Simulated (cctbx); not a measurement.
# A crystallographic session in cctbx: AgAsS3

Library: cctbx 2025.11. The data are simulated by the first script.

## 1. Simulate the data

run.py:

```python
from cctbx import adptbx, crystal, miller, sgtbx, xray
from cctbx.array_family import flex
from iotbx.shelx import hklf
from scitbx import matrix
import scitbx.random

cs = crystal.symmetry(unit_cell=(6.239, 6.239, 19.448, 90, 90, 120), space_group_symbol='Hall: -R 3')  # R-3
atoms = [  # label, site, U (iso, or U11 U22 U33 U12 U13 U23 in A^2), occupancy
    ("Ag1", (1/3, 2/3, 0.0256), (0.0211, 0.0211, 0.0189, 0.0106, 0.0000, 0.0000), 1),
    ("As1", (0, 0, 0.164), (0.0210, 0.0210, 0.0206, 0.0105, 0.0000, 0.0000), 1),
    ("S1", (0.7188, 0.6668, 0.1022), (0.0221, 0.0216, 0.0282, 0.0083, 0.0024, 0.0022), 1),
]
xs = xray.structure(crystal_symmetry=cs)
for label, site, u, occ in atoms:
    u = adptbx.u_cif_as_u_star(cs.unit_cell(), u) if isinstance(u, tuple) else u
    xs.add_scatterer(xray.scatterer(label, site=site, u=u, occupancy=occ))
xs.set_inelastic_form_factors(0.71073, "sasaki")
xs.show_summary()
p1 = xs.expand_to_p1()
ms = miller.build_set(p1, anomalous_flag=True, d_min=0.75)
flex.set_random_seed(723323)
scitbx.random.set_random_seed(723323)
ms = ms.select(flex.random_double(ms.size()) < 0.95)
i = ms.structure_factors_from_scatterers(p1, algorithm="direct").f_calc().as_intensity_array().data()
i = i * 5000 / flex.max(i)
sig = flex.sqrt(i + flex.pow2(0.03 * i) + 15 ** 2)
noise = scitbx.random.variate(scitbx.random.normal_distribution())(i.size())
data = ms.array(data=i + sig * noise, sigmas=sig).set_observation_type_xray_intensity()
with open("data.hkl", "w") as f:
    data.export_as_shelx_hklf(f)
print("reflections written:", data.size(), " <I/sigma> = %.1f" % flex.mean(data.data() / data.sigmas()))
for h, a, b in list(data.sort("data"))[:12]:
    print("%4d%4d%4d %9.1f %7.1f" % (h + (a, b)))
```

```console
$ python run.py
```

```text
Number of scatterers: 3
At special positions: 2
Unit cell: (6.239, 6.239, 19.448, 90, 90, 120)
Space group: R -3 :H (No. 148)
reflections written: 6181  <I/sigma> = 2.7
   1   1   6    5292.3   165.8
   1  -2   6    5224.9   165.8
   0  -3   0    5184.7   166.5
  -3   0   0    5184.2   166.5
   3  -3   0    5080.3   166.5
  -1  -1  -6    5033.0   165.8
   3   0   0    4941.0   166.5
   0   3   0    4909.3   166.5
  -2   1   6    4703.3   165.8
  -1   2  -6    4583.7   165.8
   0   1  -4    3173.4   106.2
   1   0   4    3099.7   106.2
```

It took 0.26 s on 1 thread of Arm Neoverse V2, on a shared host, peak memory 0.07 GiB.

## 2. Refinement (right model, isotropic)

run.py:

```python
import math
from cctbx import adptbx, crystal, maptbx, sgtbx, xray
from cctbx.array_family import flex
from cctbx.xray import observations
from iotbx.shelx import hklf
from scitbx.lstbx import normal_eqns_solving
from smtbx import absolute_structure, utils
from smtbx.refinement import constraints, least_squares

cs = crystal.symmetry(unit_cell=(6.239, 6.239, 19.448, 90, 90, 120), space_group_symbol='Hall: -R 3')  # R-3
atoms = [  # label, site, U (iso, or U11 U22 U33 U12 U13 U23 in A^2), occupancy
    ("Ag1", (1/3, 2/3, 0.0201), 0.0200, 1),
    ("As1", (0, 0, 0.1635), 0.0200, 1),
    ("S1", (0.7187, 0.6705, 0.1041), 0.0200, 1),
]
xs = xray.structure(crystal_symmetry=cs)
for label, site, u, occ in atoms:
    u = adptbx.u_cif_as_u_star(cs.unit_cell(), u) if isinstance(u, tuple) else u
    xs.add_scatterer(xray.scatterer(label, site=site, u=u, occupancy=occ))
xs.set_inelastic_form_factors(0.71073, "sasaki")
raw = hklf.reader(file_name="data.hkl").as_miller_arrays(crystal_symmetry=cs, anomalous=True)[0]
merged = raw.eliminate_sys_absent().merge_equivalents()
fo2 = merged.array().set_observation_type_xray_intensity()
print("Rint %.3f, %d unique reflections to %.2f A" % (merged.r_int(), fo2.size(), fo2.d_min()))
for sc in xs.scatterers():
    sc.flags.set_grad_site(True)
    sc.flags.set_grad_u_aniso(sc.flags.use_u_aniso())
    sc.flags.set_grad_u_iso(sc.flags.use_u_iso())
obs = fo2.as_xray_observations()
extra = {}
rep = constraints.reparametrisation(xs, [], utils.connectivity_table(xs), **extra)
ls = least_squares.crystallographic_ls(obs, rep, weighting_scheme=least_squares.mainstream_shelx_weighting(a=0, b=0))
print("cycle     R1     wR2    GooF  max shift (A)")
for cycle in range(8):
    ls.build_up()
    r1, wr2, goof = ls.r1_factor(cutoff_factor=2)[0], ls.wR2(), ls.goof()
    old = xs.sites_cart()
    normal_eqns_solving.levenberg_marquardt_iterations(ls, n_max_iterations=3, tau=1e-06, step_threshold=1e-7)
    big = flex.max((xs.sites_cart() - old).norms())
    print("%4d %7.4f %7.4f %7.3f %9.5f" % (cycle + 1, r1, wr2, goof, big))
    ls.build_up(objective_only=True)
    if abs(ls.wR2() - wr2) < 5e-5 and big < 5e-4:
        break
ls.build_up()
print("final R1 %.4f wR2 %.4f GooF %.3f  parameters %d  data/parameter %.1f" % (ls.r1_factor(cutoff_factor=2)[0], ls.wR2(), ls.goof(), ls.n_parameters, fo2.size() / ls.n_parameters))
cov = ls.covariance_matrix_and_annotations()
su = dict(zip(cov.annotations, (math.sqrt(max(v, 0)) for v in cov.matrix.matrix_packed_u_diagonal())))
a2 = cs.unit_cell().reciprocal_parameters()[0] ** -2
print("atom        x        y        z      Ueq    occ   su(xyz)  su(Uiso or U11)")
for sc in xs.scatterers():
    s = max(su.get(sc.label + k, 0) for k in (".x", ".y", ".z"))
    npd = "" if sc.is_positive_definite_u(cs.unit_cell()) else "  NPD"
    print("%-5s %8.5f %8.5f %8.5f %8.4f %6.3f %8.5f %7.4f%s" % ((sc.label,) + sc.site + (sc.u_iso_or_equiv(cs.unit_cell()), sc.occupancy, s, su.get(sc.label + ".uiso", su.get(sc.label + ".u11", 0) * a2), npd)))
fo = fo2.f_sq_as_f()
fc = fo.structure_factors_from_scatterers(xs, algorithm="direct").f_calc()
diff = fo.f_obs_minus_f_calc(1 / math.sqrt(ls.scale_factor()), fc).average_bijvoet_mates()
m = diff.fft_map(symmetry_flags=maptbx.use_space_group_symmetry, resolution_factor=0.25).apply_volume_scaling()
print("difference map: max %.2f min %.2f rms %.2f" % (m.statistics().max(), m.statistics().min(), m.statistics().sigma()))
peaks = m.peak_search(parameters=maptbx.peak_search_parameters(min_distance_sym_equiv=0.6, max_clusters=6)).all()
near = xs.closest_distances(peaks.sites(), distance_cutoff=4)
sps = cs.special_position_settings(min_distance_sym_equiv=0.5)
for k, (x, h) in enumerate(zip(peaks.sites(), peaks.heights())):
    ss = sps.site_symmetry(x)
    print("Q%-3d %7.4f %7.4f %7.4f %4d %7.2f  %.2f A from %s" % ((k + 1,) + tuple(t % 1 for t in ss.exact_site()) + (ss.multiplicity(), h, near.smallest_distances[k], xs.scatterers()[near.i_seqs[k]].label)))
```

```console
$ python run.py
```

```text
Rint 0.059, 363 unique reflections to 0.76 A
cycle     R1     wR2    GooF  max shift (A)
   1  0.2032  0.3988   9.893   0.10697
   2  0.0244  0.0452   1.122   0.00003
final R1 0.0244 wR2 0.0452 GooF 1.122  parameters 8  data/parameter 45.4
atom        x        y        z      Ueq    occ   su(xyz)  su(Uiso or U11)
Ag1    0.33333  0.66667  0.02560   0.0203  1.000  0.00003  0.0002
As1    0.00000  0.00000  0.16402   0.0209  1.000  0.00004  0.0002
S1     0.71877  0.66678  0.10222   0.0246  1.000  0.00024  0.0003
difference map: max 1.29 min -1.24 rms 0.29
Q1    0.0000  0.0000  0.0563    6    1.29  2.09 A from As1
Q2    0.0009  0.3170  0.1536   18    1.20  1.04 A from S1
Q3    0.9994  0.3377  0.4205   18    1.16  0.42 A from S1
Q4    0.0503  0.1661  0.9752   18    1.02  1.98 A from S1
Q5    0.0000  0.0000  0.1114    6    0.97  1.02 A from As1
Q6    0.0000  0.0000  0.4400    6    0.94  1.58 A from Ag1
```

Time: 0.41 s.

## 3. Refinement (right model, anisotropic)

run.py, as its changes from the last script of this kind:

```diff
@@ -12,3 +12,3 @@
-    ("Ag1", (1/3, 2/3, 0.0201), 0.0200, 1),
-    ("As1", (0, 0, 0.1635), 0.0200, 1),
-    ("S1", (0.7187, 0.6705, 0.1041), 0.0200, 1),
+    ("Ag1", (1/3, 2/3, 0.0256), 0.0203, 1),
+    ("As1", (0, 0, 0.16402), 0.0209, 1),
+    ("S1", (0.71877, 0.66678, 0.10222), 0.0246, 1),
@@ -20,0 +21 @@
+xs.convert_to_anisotropic()
```

```console
$ python run.py
```

```text
Rint 0.059, 363 unique reflections to 0.76 A
cycle     R1     wR2    GooF  max shift (A)
   1  0.0245  0.0452   1.133   0.00037
   2  0.0211  0.0375   0.940   0.00000
final R1 0.0211 wR2 0.0375 GooF 0.940  parameters 15  data/parameter 24.2
atom        x        y        z      Ueq    occ   su(xyz)  su(Uiso or U11)
Ag1    0.33333  0.66667  0.02559   0.0203  1.000  0.00003  0.0002
As1    0.00000  0.00000  0.16400   0.0209  1.000  0.00004  0.0003
S1     0.71881  0.66679  0.10220   0.0246  1.000  0.00020  0.0005
difference map: max 1.22 min -1.24 rms 0.27
Q1    0.0047  0.3137  0.1519   18    1.31  1.01 A from S1
Q2    0.0000  0.0000  0.0529    6    1.23  2.16 A from As1
Q3    0.0378  0.1588  0.9698   18    0.93  1.95 A from S1
Q4    0.0630  0.6338  0.0678   18    0.84  1.79 A from Ag1
Q5    0.0210  0.8705  0.1514   18    0.82  0.91 A from As1
Q6    0.0377  0.7587  0.3080   18    0.76  1.60 A from S1
```

Time: 0.38 s.

## 4. Refinement

run.py, as its changes from the last script of this kind:

```diff
@@ -14,0 +15 @@
+    ("S2", (0.724, 0.101, 0.23), 0.0300, 1),
@@ -21 +21,0 @@
-xs.convert_to_anisotropic()
@@ -35 +35 @@
-for cycle in range(8):
+for cycle in range(12):
```

```console
$ python run.py
```

```text
Rint 0.059, 363 unique reflections to 0.76 A
cycle     R1     wR2    GooF  max shift (A)
   1  0.2542  0.4944  12.334   0.10399
   2  0.0703  0.1638   4.086   0.34711
   3  0.0281  0.0554   1.381   0.25811
   4  0.0267  0.0548   1.366   0.10398
   5  0.0271  0.0547   1.364   0.64288
   6  0.0261  0.0498   1.242   0.01665
   7  0.0270  0.0546   1.362   0.01348
   8  0.0261  0.0498   1.241   0.00421
   9  0.0270  0.0546   1.361   0.00162
  10  0.0261  0.0498   1.241   0.00213
  11  0.0270  0.0546   1.361   0.00133
  12  0.0261  0.0498   1.241   0.00178
final R1 0.0270 wR2 0.0546 GooF 1.361  parameters 12  data/parameter 30.2
atom        x        y        z      Ueq    occ   su(xyz)  su(Uiso or U11)
Ag1    0.33333  0.66667  0.02559   0.0202  1.000  0.00004  0.0002
As1    0.00000  0.00000  0.16402   0.0209  1.000  0.00005  0.0003
S1     0.71892  0.66676  0.10229   0.0246  1.000  0.00030  0.0003
S2     0.65764 -0.00511  0.28853   0.8830  1.000  0.00896  0.0299
difference map: max 1.45 min -1.41 rms 0.31
Q1    0.0000  0.0000  0.0560    6    1.45  2.10 A from S2
Q2    0.9986  0.3156  0.1533   18    1.26  1.03 A from S1
Q3    0.0465  0.1631  0.9743   18    1.10  1.63 A from S2
Q4    0.0000  0.0000  0.4394    6    1.05  1.56 A from Ag1
Q5    0.0000  0.0000  0.1113    6    1.02  1.02 A from As1
Q6    0.0010  0.3437  0.4206   18    1.01  0.39 A from S1
```

Time: 0.94 s.

This run holds a fault made on purpose: spurious atom: S2.

## 5. Refinement

run.py, as its changes from the last script of this kind:

```diff
@@ -12 +12 @@
-    ("Ag1", (1/3, 2/3, 0.0256), 0.0203, 1),
+    ("Sn1", (1/3, 2/3, 0.0256), 0.0203, 1),
@@ -15 +14,0 @@
-    ("S2", (0.724, 0.101, 0.23), 0.0300, 1),
@@ -21,0 +21 @@
+xs.convert_to_anisotropic()
```

```console
$ python run.py
```

```text
Rint 0.059, 363 unique reflections to 0.76 A
cycle     R1     wR2    GooF  max shift (A)
   1  0.0394  0.0746   1.869   0.00094
   2  0.0264  0.0490   1.228   0.00000
final R1 0.0264 wR2 0.0490 GooF 1.228  parameters 15  data/parameter 24.2
atom        x        y        z      Ueq    occ   su(xyz)  su(Uiso or U11)
Sn1    0.33333  0.66667  0.02559   0.0226  1.000  0.00004  0.0003
As1    0.00000  0.00000  0.16403   0.0181  1.000  0.00005  0.0003
S1     0.71885  0.66683  0.10218   0.0219  1.000  0.00026  0.0006
difference map: max 1.58 min -1.46 rms 0.32
Q1    0.0000  0.0000  0.0546    6    1.59  2.13 A from As1
Q2    0.0000  0.0000  0.1901    6    1.53  0.51 A from As1
Q3    0.0225  0.9100  0.1550   18    1.29  0.67 A from As1
Q4    0.0000  0.0000  0.4409    6    0.99  1.59 A from Sn1
Q5    0.0510  0.6095  0.9775   18    0.97  1.69 A from S1
Q6    0.0267  0.7588  0.4036   18    0.94  1.82 A from Sn1
```

Time: 0.39 s.

This run holds a fault made on purpose: wrong element: Sn1 is Ag.

## 6. Refinement

run.py, as its changes from the last script of this kind:

```diff
@@ -12 +12 @@
-    ("Sn1", (1/3, 2/3, 0.0256), 0.0203, 1),
+    ("Ag1", (1/3, 2/3, 0.0256), 0.0203, 1),
@@ -20 +20 @@
-xs.set_inelastic_form_factors(0.71073, "sasaki")
+# no anomalous dispersion
```

```console
$ python run.py
```

```text
Rint 0.059, 363 unique reflections to 0.76 A
cycle     R1     wR2    GooF  max shift (A)
   1  0.0300  0.0553   1.385   0.00064
   2  0.0222  0.0400   1.003   0.00000
final R1 0.0222 wR2 0.0400 GooF 1.003  parameters 15  data/parameter 24.2
atom        x        y        z      Ueq    occ   su(xyz)  su(Uiso or U11)
Ag1    0.33333  0.66667  0.02560   0.0218  1.000  0.00003  0.0002
As1    0.00000  0.00000  0.16401   0.0198  1.000  0.00004  0.0003
S1     0.71879  0.66682  0.10219   0.0229  1.000  0.00021  0.0005
difference map: max 1.49 min -1.34 rms 0.29
Q1    0.0000  0.0000  0.0551    6    1.49  2.12 A from As1
Q2    0.9990  0.3171  0.1534   18    1.34  1.04 A from S1
Q3    0.0469  0.1648  0.9748   18    1.01  1.99 A from S1
Q4    0.0000  0.0000  0.4390    6    0.93  1.56 A from Ag1
Q5    0.0200  0.8868  0.1522   18    0.92  0.81 A from As1
Q6    0.0297  0.7618  0.4027   18    0.92  1.80 A from Ag1
```

It took 0.39 s on 1 thread of Arm Neoverse V2, on a shared host, peak memory 0.09 GiB.

This run holds a fault made on purpose: anomalous dispersion left out.

[Logs are printed without paths, hosts, clocks, repeated set-up lines and the standing remarks that a program may print on its own settings, such as how far it seeks lower states.]
